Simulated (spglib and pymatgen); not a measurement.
Simulated powder pattern, Cu Kα1, λ = 1.54056 Å (kinematic, ideal powder, no thermal factors, no anomalous dispersion; the 14 strongest lines at most, above 1 %, up to 2θ = 90°):

```
2θ (°)  I/Imax (%)
------  ----------
21.65           14
26.95          100
27.89           20
29.32           37
35.37          7.8
36.01           29
41.01          8.4
41.58           12
43.59          9.8
53.25          9.7
57.78          7.0
58.08          8.9
61.03          7.6
64.88           11
```

**Question.** Which structure gives this pattern?
A) VOF, P2₁ (No. 4), a = 4.6079 Å, b = 4.6294 Å, c = 9.2332 Å, α = γ = 90.00°, β = 90.16°
B) V2Cu2O7, Fdd2 (No. 43), a = 8.6797 Å, b = 20.4073 Å, c = 6.3773 Å, α = β = γ = 90.00°
C) Sr2Cu2O5, Pbam (No. 55), a = 5.4755 Å, b = 10.8909 Å, c = 3.7110 Å, α = β = γ = 90.00°
D) VP2O7, C2/c (No. 15), a = 15.5758 Å, b = 4.3274 Å, c = 9.8825 Å, α = γ = 90.00°, β = 127.49°

**Answer.** B, V2Cu2O7, Fdd2 (No. 43), a = 8.6797 Å, b = 20.4073 Å, c = 6.3773 Å, α = β = γ = 90.00°

Other candidates: Sr2Cu2O5, DFT-relaxed, Materials Project mp-21129; VOF, DFT-relaxed, Materials Project mp-764900; VP2O7, DFT-relaxed, Materials Project mp-18942.

Structure: Materials Project mp-505508, relaxed with DFT. (spglib and pymatgen; tolerance 0.01 Å.)
